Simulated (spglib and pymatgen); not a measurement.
```
Rb2ScTlCl6
1.0
    0.00000     5.56058     5.56058
    5.56058     0.00000     5.56058
    5.56058     5.56058     0.00000
Rb Sc Tl Cl
2 1 1 6
Direct
  0.75000   0.75000   0.75000
  0.25000   0.25000   0.25000
  0.00000   0.00000   0.00000
  0.50000   0.50000   0.50000
  0.77531   0.22469   0.22469
  0.22469   0.77531   0.77531
  0.22469   0.77531   0.22469
  0.77531   0.22469   0.77531
  0.22469   0.22469   0.77531
  0.77531   0.77531   0.22469
```

**Question.** What is the symmetry of this crystal? Give space group, standard cell and sites.

**Answer.** Cubic, point group m-3m, Pearson symbol cF40; the primitive cell holds 10 atoms. Sites, in one of the equivalent choices of origin:

Space group Fm-3m (No. 225); a = 11.1212 Å, b = 11.1212 Å, c = 11.1212 Å, α = 90.00°, β = 90.00°, γ = 90.00°

| atom | site | symmetry | x | y | z |
|---|---|---|---|---|---|
| Rb | 8c | -43m | 0.2500 | 0.2500 | 0.2500 |
| Sc | 4a | m-3m | 0.0000 | 0.0000 | 0.0000 |
| Tl | 4b | m-3m | 0.5000 | 0.5000 | 0.5000 |
| Cl | 24e | 4m.m | 0.0000 | 0.0000 | 0.2247 |

The structure is the DFT-relaxed one (GGA, GGA+U or r2SCAN) of Materials Project entry mp-1114003. Analysis: spglib and pymatgen, 0.01 Å.
